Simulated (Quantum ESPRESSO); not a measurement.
## Input and output of a self-consistent single point for SbS₂ (P1, 6 atoms in the cell) (Quantum ESPRESSO)

Method: PBEsol, GBRV 1.5 ultrasoft (PBESOL) pseudopotentials (plane waves; Quantum ESPRESSO).

This input was run:

```fortran
&control
   calculation = 'scf'
   prefix = 'SbS2'
   outdir = './tmp/'
   pseudo_dir = './'
   tprnfor = .true.
   tstress = .true.
/
&system
   ibrav = 0
   nat = 6
   ntyp = 2
   ecutwfc = 40
   ecutrho = 200
   occupations = 'smearing'
   smearing = 'gaussian'
   degauss = 0.0073499
/
&electrons
   conv_thr = 1.0e-11
/
ATOMIC_SPECIES
Sb   121.7600  sb_pbesol_v1.4.uspp.F.UPF
S     32.0600  s_pbesol_v1.4.uspp.F.UPF
CELL_PARAMETERS bohr
  -5.727221312     5.727221312    10.955866732
   5.727221312    -5.727221312    10.955866732
   5.727221312     5.727221312   -10.955866732
ATOMIC_POSITIONS crystal
Sb    0.754933000    0.251213000    0.510187000
Sb    0.006291000    0.004279000    0.021238000
S     0.884850000    0.911469000    0.537173000
S     0.087681000    0.618862000    0.939363000
S     0.351253000    0.335733000    0.454164000
S     0.664993000    0.128444000    0.037876000
K_POINTS automatic
3 3 4  0 0 0
```

Output, abridged:

```
     G-vector sticks info
     --------------------
     sticks:   dense  smooth     PW     G-vecs:    dense   smooth      PW
     Sum        2825    2265    651                68761    49177    7695

     bravais-lattice index     =            0
     lattice parameter (alat)  =      13.6247  a.u.
     unit-cell volume          =    1437.4563 (a.u.)^3
     number of atoms/cell      =            6
     number of atomic types    =            2
     number of electrons       =        54.00
     number of Kohn-Sham states=           32
     kinetic-energy cutoff     =      40.0000  Ry
     charge density cutoff     =     200.0000  Ry
     scf convergence threshold =      1.0E-11
     mixing beta               =       0.7000
     number of iterations used =            8  plain     mixing
     Exchange-correlation= SLA  PW   PSX  PSC
                           (   1   4  10   8   0   0   0)

     crystal axes: (cart. coord. in units of alat)
               a(1) = (  -0.420355   0.420355   0.804117 )
               a(2) = (   0.420355  -0.420355   0.804117 )
               a(3) = (   0.420355   0.420355  -0.804117 )

     reciprocal axes: (cart. coord. in units 2 pi/alat)
               b(1) = (  0.000000  1.189471  0.621800 )
               b(2) = (  1.189471  0.000000  0.621800 )
               b(3) = (  1.189471  1.189471  0.000000 )

     ./sb_pbesol_v1.4.uspp.F.UPF
     Pseudo is Ultrasoft + core correction, Zval = 15.0
     Using radial grid of  891 points,  6 beta functions with:
     Q(r) pseudized with  8 coefficients,  rinner =    1.350   1.350   1.350
                                                       1.350   1.350

     ./s_pbesol_v1.4.uspp.F.UPF
     Pseudo is Ultrasoft + core correction, Zval =  6.0
     Using radial grid of  907 points,  6 beta functions with:
     Q(r) pseudized with  8 coefficients,  rinner =    1.300   1.300   1.300
                                                       1.300   1.300

     atomic species   valence    mass     pseudopotential
     Sb               15.00   121.76000     Sb( 1.00)
     S                 6.00    32.06000     S ( 1.00)

     No symmetry found

   Cartesian axes

     site n.     atom                  positions (alat units)
         1        Sb     tau(   1) = (   0.0027184   0.4262009   0.3988088  )
         2        Sb     tau(   2) = (   0.0080817   0.0097733  -0.0085783  )
         3        S      tau(   3) = (   0.2369928   0.2146139   1.0125001  )
         4        S      tau(   4) = (   0.6181505   0.1715813  -0.1872144  )
         5        S      tau(   5) = (   0.1843862   0.1974340   0.1872160  )
         6        S      tau(   6) = (  -0.2096197   0.2414624   0.6075591  )

     number of k points=    57  Gaussian smearing, width (Ry)=  0.0073
                       cart. coord. in units 2pi/alat
        k(    1) = (   0.0000000   0.0000000   0.0000000), wk =   0.0555556
        k(    2) = (   0.2973677   0.2973677   0.0000000), wk =   0.0555556
        k(    3) = (  -0.5947354  -0.5947354   0.0000000), wk =   0.0277778
   [... 54 lines left out ...]

     Dense  grid:    68761 G-vectors     FFT dimensions: (  64,  64,  64)

     Smooth grid:    49177 G-vectors     FFT dimensions: (  60,  60,  60)

     Initial potential from superposition of free atoms

     starting charge      51.9998, renormalised to      54.0000

     Self-consistent Calculation

     iteration #  1     ecut=    40.00 Ry     beta= 0.70
     Davidson diagonalization with overlap
     ethr =  1.00E-02,  avg # of iterations =  3.1

     total energy              =    -464.53603407 Ry
     estimated scf accuracy    <       1.29661607 Ry

     iteration #  2     ecut=    40.00 Ry     beta= 0.70
     Davidson diagonalization with overlap
     ethr =  2.40E-03,  avg # of iterations =  2.6

     total energy              =    -464.88266295 Ry
     estimated scf accuracy    <       1.18435546 Ry

     iteration #  3     ecut=    40.00 Ry     beta= 0.70
     Davidson diagonalization with overlap
     ethr =  2.19E-03,  avg # of iterations =  2.0

     total energy              =    -465.13876972 Ry
     estimated scf accuracy    <       0.02424526 Ry

   [... 11 blocks of this kind left out ...]

     iteration # 15     ecut=    40.00 Ry     beta= 0.70
     Davidson diagonalization with overlap
     ethr =  2.47E-13,  avg # of iterations =  3.3

     total energy              =    -465.15113666 Ry
     estimated scf accuracy    <          1.1E-11 Ry

     iteration # 16     ecut=    40.00 Ry     beta= 0.70
     Davidson diagonalization with overlap
     ethr =  1.00E-13,  avg # of iterations =  2.1

     End of self-consistent calculation

          k = 0.0000 0.0000 0.0000 (  6147 PWs)   bands (ev):

   -26.9212 -26.9153 -26.9089 -26.8727 -26.8665 -26.5684 -26.5515 -26.5379
   -26.5193 -26.5095 -11.2381  -9.5226  -9.3337  -9.2162  -7.4172  -3.7293
    -2.2880  -1.9706  -1.6315  -0.5960   0.6307   0.7702   0.8213   1.4942
     1.5242   1.6397   2.6981   4.2719   4.8669   5.0010   5.1503   6.5786

          k = 0.2974 0.2974 0.0000 (  6150 PWs)   bands (ev):

   -26.9212 -26.9153 -26.9089 -26.8727 -26.8665 -26.5684 -26.5515 -26.5379
   -26.5193 -26.5095 -11.0563  -9.8871  -9.3587  -9.2916  -6.8461  -4.5190
    -1.9476  -1.7341  -1.2775  -0.7013   0.3351   0.4994   1.1236   1.3240
     1.4559   1.5962   2.9118   3.6229   5.0170   5.5734   5.7988   6.5285

   [... 55 blocks of this kind left out ...]

     the Fermi energy is     3.1739 ev

!    total energy              =    -465.15113666 Ry
     estimated scf accuracy    <          2.2E-12 Ry
     smearing contrib. (-TS)   =      -0.00087055 Ry
     internal energy E=F+TS    =    -465.15026611 Ry

     The total energy is F=E-TS. E is the sum of the following terms:
     one-electron contribution =    -305.33342901 Ry
     hartree contribution      =     170.58529065 Ry
     xc contribution           =    -120.29211758 Ry
     ewald contribution        =    -210.11001016 Ry

     convergence has been achieved in  16 iterations

     Forces acting on atoms (cartesian axes, Ry/au):

     atom    1 type  1   force =    -0.01622441   -0.02768674   -0.01671546
     atom    2 type  1   force =    -0.01774255   -0.04134528    0.01375849
     atom    3 type  2   force =     0.00379127    0.02317337   -0.01655686
     atom    4 type  2   force =     0.02439074    0.03608232    0.02057787
     atom    5 type  2   force =     0.01838815    0.00534504   -0.00220296
     atom    6 type  2   force =    -0.01260320    0.00443130    0.00113892

     Total force =     0.084970     Total SCF correction =     0.000004

          total   stress  (Ry/bohr**3)                   (kbar)     P=        8.52
   0.00006226   0.00001835   0.00006094            9.16        2.70        8.97
   0.00001835   0.00005988   0.00010123            2.70        8.81       14.89
   0.00006094   0.00010123   0.00005163            8.97       14.89        7.60

   JOB DONE.
```

The run converged in 16 iterations.

The starting cell comes from a database of computed structures (which also holds hypothetical and non-ambient phases and stackings), without a prior relaxation at this level. Its atoms were displaced at random from the sites of space group no. 122. Forces in this geometry exceed 1 eV/Å. The run gives no clean gap (levels at the Fermi energy touch, overlap or are partly filled at this smearing), which alone does not show that the compound is a metal.

Cost on one core of a shared machine: roughly 5 min.
